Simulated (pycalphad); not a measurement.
CALPHAD calculation (pycalphad, COST 507 light-alloy database (1999)), 1 atm. The data set is of 1999 and partly superseded. Phase fractions are per mole of atoms.

### Question
Give the equilibrium state of Zr-33.1Sn (at.%) at 1175 K.

### Answer
```
T = 1175.00 K, P = 101325 Pa, N = 1 mol of atoms
G = -149279 J/mol, H = -50472 J/mol, S = 84.09 J/(mol K)  (SER reference)
chemical potentials (J/mol): Zr -73674, Sn -302087
phase             fraction      x(Zr)      x(Sn)
SN3ZR5              0.7486     0.6250     0.3750
SNZR4               0.2514     0.8000     0.2000
```

### Question
Give the equilibrium state of Zr-33.1Sn (at.%) at 1875 K.

### Answer
SN3ZR5, fraction 0.782, with 37.5 Sn at.%; LIQUID, fraction 0.218, with 17.3 Sn at.%.

Database names, with the compositions (at.%) that they take in these runs: SN3ZR5: Zr 62 Sn 37; SNZR4: Zr 80 Sn 20.
